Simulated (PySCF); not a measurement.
Gas-phase reaction: GaCl + Cl₂ + GaH₂Cl ⇌ 2 GaHCl₂

Energies from PySCF (xtb for GFN2), thermal terms from the rigid-rotor harmonic-oscillator model, ideal gas at 1 bar. † marks an energy on the PBE0/def2-TZVP geometry and frequencies; other levels use their own. All species are closed-shell singlets. Ga: all electrons, no relativistic terms. GaH₂Cl, GaHCl₂: computed as isolated molecules; such fragments, hydroxides, amides, oligomers or adducts are transient or little studied in the gas.

BLYP/def2-TZVP† gives ΔH°(298 K) = -328 kJ.

### Question
What do ωB97M-V/def2-TZVP†, LDA/def2-TZVP†, GFN2-xTB give?

### Answer
ωB97M-V/def2-TZVP†: -389 kJ; LDA/def2-TZVP†: -398 kJ; GFN2-xTB: -357 kJ. For scale, ΔH°(298 K) is -328 kJ at this level, -389 kJ at ωB97M-V/def2-TZVP†, and runs from -466 to -328 kJ over the 20 levels computed.
